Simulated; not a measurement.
A self-consistent single point of Li2S (P1, 3 atoms in the cell) with the unnamed code.

Level of theory: PBE (plane waves, PAW; the unnamed code).

```
CELL_PARAMETERS angstrom
      0.00000     2.86000     2.86000
      2.86000     0.00000     2.86000
      2.86000     2.86000     0.00000
ATOMIC_POSITIONS crystal
  Li 0.24969 0.21607 0.25865
  Li 0.73156 0.75944 0.72872
  S  0.01875 0.02449 0.01263
```

Reference input (self-consistent single point, DFT, PBE, plane waves, default PAW files): kpoints.mp_grid.grid = 5 5 5; hamiltonian.xc = pbe; hamiltonian.pseudopotentials = {kind: paw} (the program's default PAW files); scf.occupations.method = fermi_dirac; scf.occupations.width = 0.0015 Ry. This run's input differs from it in these lines:

Input for the unnamed code:
```diff
@@ -11,3 +11,3 @@
 kpoints:
-  mp_grid: { grid: [5, 5, 5] }
+  mp_grid: { grid: [7, 7, 7] }
 hamiltonian:
```

Output, abridged:

```
SCF iter   1: F=—  HF=-1315.345024 eV  |F-HF|=—  |Δ(HF+E_count)|=         —  Δρ=5.28e-4  dr2=1.23e-4  ethr=1.77e-3  ⟨swp⟩=5.1  Hψ=10776  notcnv=0
all-band conjugate gradients solve this SCF's bands
preconditioner: auto → none
SCF iter   2: F=—  HF=-1315.344742 eV  |F-HF|=—  |Δ(HF+E_count)|=   2.83e-4  Δρ=3.82e-4  dr2=1.01e-4  ethr=1.03e-6  ⟨swp⟩=2.0  Hψ=4322  notcnv=0
SCF iter   3: F=—  HF=-1315.344730 eV  |F-HF|=—  |Δ(HF+E_count)|=   1.21e-5  Δρ=1.92e-4  dr2=1.77e-5  ethr=8.38e-7  ⟨swp⟩=2.3  Hψ=2387  notcnv=0
SCF iter   4: F=—  HF=-1315.344754 eV  |F-HF|=—  |Δ(HF+E_count)|=   2.40e-5  Δρ=9.09e-5  dr2=5.64e-6  ethr=1.48e-7  ⟨swp⟩=2.0  Hψ=2408  notcnv=0
SCF iter   5: F=—  HF=-1315.344753 eV  |F-HF|=—  |Δ(HF+E_count)|=   1.06e-6  Δρ=5.11e-5  dr2=1.83e-6  ethr=4.70e-8  ⟨swp⟩=1.0  Hψ=1720  notcnv=0
SCF iter   6: F=—  HF=-1315.344752 eV  |F-HF|=—  |Δ(HF+E_count)|=   5.10e-7  Δρ=1.92e-5  dr2=2.52e-7  ethr=1.52e-8  ⟨swp⟩=2.1  Hψ=2382  notcnv=0
SCF iter   7: F=-1315.344752 eV  HF=-1315.344752 eV  |F-HF|=9.68e-9  |Δ(HF+E_count)|=   7.68e-8  Δρ=4.40e-6  dr2=1.33e-8  ethr=8.33e-10  ⟨swp⟩=4.0  Hψ=5160  notcnv=0
SCF 1 converged in 7 iterations: F = -1315.344752 eV  dr2 = 1.33e-8
Free energy (F): -1315.344752 eV
Internal energy: -1315.344752 eV  (E = F + TS)
E sigma→0 (E₀):  -1315.344752 eV
Fermi energy:    4.041668 eV
--- Forces (eV/Å), atoms counted from 1 ---
  atom   1  Li     0.50408518     0.29957886     0.57830405
  atom   2  Li     0.07103137     0.38556039     0.07140868
  atom   3  S     -0.57512237    -0.68514930    -0.64971870
--- Stress (GPa, compression-positive) ---
        1.190555       1.271823       0.797694
        1.271828       1.551695       1.290151
        0.797693       1.290144       1.062718
  P = ⅓ Tr σ = 1.2683 GPa (12.683 kbar)
  The stress holds the Pulay correction. Without it, at fixed plane waves, as pw.x and ABINIT print it: P = 1.2661 GPa
```

The run converged in 7 iterations. Against the reference run the free energy hardly moves (within 1 meV/atom), the pressure hardly changes (1.28 to 1.27 GPa), the largest force hardly changes (1.105 to 1.106 eV/Å) and the gap on the mesh goes from 3.574 to 3.438 eV.

The starting cell has typed, rounded lattice constants, without a prior relaxation at this level. Its atoms were displaced at random from the sites of space group no. 225. Forces in this geometry exceed 1 eV/Å. The unnamed code's pressure includes its estimate of the finite-basis (Pulay) stress. Another mesh or the band path of this cell gives a smaller gap, so this value is not converged in the mesh.
